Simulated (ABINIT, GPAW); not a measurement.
A GPAW input for a relaxation of cell and atoms of MgGa (P4/mmm, 2 atoms in the cell) (DFT PBEsol, plane waves, GPAW PAW datasets PBEsol (made by gpaw-setup)):

```python
from ase import Atoms
from ase.filters import FrechetCellFilter
from ase.optimize import BFGS
from ase.units import GPa
from gpaw import GPAW, PW, FermiDirac

atoms = Atoms(['Mg', 'Ga'],
              cell=[[3.030550, 0.000000, 0.000000],
                    [0.000000, 3.030550, 0.000000],
                    [0.000000, 0.000000, 3.987970]],
              positions=[[1.515275, 1.515275, 1.993985],
                         [0.000000, 0.000000, 0.000000]],
              pbc=True)

calc = GPAW(mode=PW(800),
            xc='PBEsol',
            kpts={'size': (7, 7, 6), 'gamma': True},
            occupations=FermiDirac(0.05),
            nbands=-6,
            convergence={'forces': 0.001, 'density': 1e-05},
            symmetry={'symmorphic': False, 'tolerance': 0.0005},
            maxiter=150,
            txt='-')

atoms.calc = calc

target = FrechetCellFilter(atoms)

opt = BFGS(target, logfile='-')
converged = opt.run(fmax=0.02, steps=40)
print('Relaxation converged:', converged)
print('Cell:', atoms.cell.cellpar().round(4))
print(atoms.get_scaled_positions().round(5))

energy = atoms.get_potential_energy()
print('Energy (eV):', round(energy, 6))
forces = atoms.get_forces()
print('Forces (eV/Ang):')
print(forces.round(5))
stress = atoms.get_stress()
print('Stress (GPa, Voigt):', (stress / GPa).round(4))
```

Task: Give the ABINIT input for the same structure, mesh, smearing and functional.

Result: This is the input that was run; spellings and numerical settings could be chosen otherwise.

```
# MgGa, PseudoDojo nc-sr-04 PBEsol standard
pp_dirpath "./"
pseudos "Mg.upf, Ga.upf"
acell 3.0305500000 3.0305500000 3.9879700000 Angstrom
rprim
         1.0000000000    0.0000000000    0.0000000000
         0.0000000000    1.0000000000    0.0000000000
         0.0000000000    0.0000000000    1.0000000000
natom 2
ntypat 2
znucl 12 31
typat 1 2
xcart
         2.8634547535    2.8634547535    3.7680855466
         0.0000000000    0.0000000000    0.0000000000
ecut 42 Ha
ixc -116133
occopt 3
tsmear 0.00183747
nband 17
kptopt 1
ngkpt 7 7 6
nshiftk 1
shiftk 0 0 0
nstep 100
tolvrs 1.0e-12
ionmov 3
ntime 40
tolmxf 2.0e-04
optcell 2
dilatmx 1.08
ecutsm 0.5
prtwf 0
prtden 0
prtvol 1
enunit 1
```

Basis settings and potentials, where a program has them, do not carry over. This input uses DFT, PBEsol, plane waves, norm-conserving pseudopotentials (PseudoDojo nc-sr-04 PBEsol standard).

The starting cell comes from a database of computed structures (which also holds hypothetical and non-ambient phases and stackings), without a prior relaxation at this level.
